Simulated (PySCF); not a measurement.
Gas-phase reaction: 2 SiCl3NH2 + H3SiSiCl3 ⇌ 2 NH3 + HCl + 4 SiCl2

Computed with PySCF (xtb for GFN2) and rigid-rotor harmonic-oscillator thermochemistry at 1 bar. † marks an energy on the PBE0/def2-TZVP geometry and frequencies; other levels use their own. All species are closed-shell singlets. SiCl3NH2, H3SiSiCl3: computed as isolated molecules; such fragments, hydroxides, amides, oligomers or adducts are transient or little studied in the gas. The harmonic model lacks anharmonicity and excited electronic states, which grow with temperature; levels with a mode under 35 cm⁻¹ are left out. Internal rotation in SiCl3NH2, H3SiSiCl3 is treated as a harmonic vibration of one conformer, which makes the entropy rough.

| level | ΔE electronic, kJ | ΔH°(298 K), kJ | ΔS°(298 K), J/K | ΔG°(2500 K), kJ |
|---|---|---|---|---|
| GFN2-xTB | 721 | 715 | 572 | -535 |
| M06-2X/def2-TZVP† | 803 | 796 | 603 | -541 |
| PBE/def2-TZVP† | 730 | 723 | 603 | -614 |
| PBE0/def2-SVP† | 820 | 813 | 603 | -524 |
| r2SCAN/def2-TZVP† | 862 | 855 | 603 | -482 |
| LDA/def2-TZVP† | 876 | 870 | 603 | -468 |
| ωB97X-V/def2-TZVP† | 871 | 865 | 603 | -473 |
ΔH° is lowest at GFN2-xTB and highest at LDA/def2-TZVP†. No reference value is set beside these.
